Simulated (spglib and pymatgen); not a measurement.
Al2CdS4 structure problem

A powder of Al₂CdS₄ is cubic.

Simulated powder pattern, Cu Kα, λ = 1.54184 Å (kinematic, ideal powder, no thermal factors, no anomalous dispersion; the 18 strongest lines at most, above 1 %, up to 2θ = 90°):

```json
[
 {"2θ (°)": "14.93", "I/Imax (%)": "15"},
 {"2θ (°)": "24.50", "I/Imax (%)": "100"},
 {"2θ (°)": "28.81", "I/Imax (%)": "97"},
 {"2θ (°)": "30.12", "I/Imax (%)": "15"},
 {"2θ (°)": "34.92", "I/Imax (%)": "5.4"},
 {"2θ (°)": "38.17", "I/Imax (%)": "29"},
 {"2θ (°)": "43.12", "I/Imax (%)": "37"},
 {"2θ (°)": "45.88", "I/Imax (%)": "57"},
 {"2θ (°)": "50.21", "I/Imax (%)": "74"},
 {"2θ (°)": "56.64", "I/Imax (%)": "14"},
 {"2θ (°)": "58.93", "I/Imax (%)": "13"},
 {"2θ (°)": "64.78", "I/Imax (%)": "5.8"},
 {"2θ (°)": "68.29", "I/Imax (%)": "23"},
 {"2θ (°)": "70.36", "I/Imax (%)": "19"},
 {"2θ (°)": "73.75", "I/Imax (%)": "10"},
 {"2θ (°)": "75.75", "I/Imax (%)": "7.5"},
 {"2θ (°)": "79.06", "I/Imax (%)": "12"},
 {"2θ (°)": "81.02", "I/Imax (%)": "14"}
]
```

**Question.** Index the lines and give the lattice centring and cell parameters.

**Answer.** With 1/d² = (h² + k² + l²)/a², the values of sin²θ stand in the ratios 3 : 8 : 11 : 12 : 16 : 19 : 24 : 27 : 32 : 40 : 43 : 51 : 56 : 59 : 64 : 67 : 72 : 75. Centring F, a = b = c = 10.278 Å, α = β = γ = 90.00°. Lines: 14.93° (111), 24.50° (220), 28.81° (311), 30.12° (222), 34.92° (400), 38.17° (331), 43.12° (422), 45.88° (511)+(333), 50.21° (440), 56.64° (620), 58.93° (533), 64.78° (711)+(551), 68.29° (642), 70.36° (553)+(731), 73.75° (800), 75.75° (733), 79.06° (822)+(660), 81.02° (751)+(555). The structure behind the pattern has space group Fd-3m, origin choice 1 (No. 227); the lines alone need not fix it.

Coordinates from mp-9993 of the Materials Project (computed, not measured). Analysis: spglib and pymatgen, 0.01 Å.
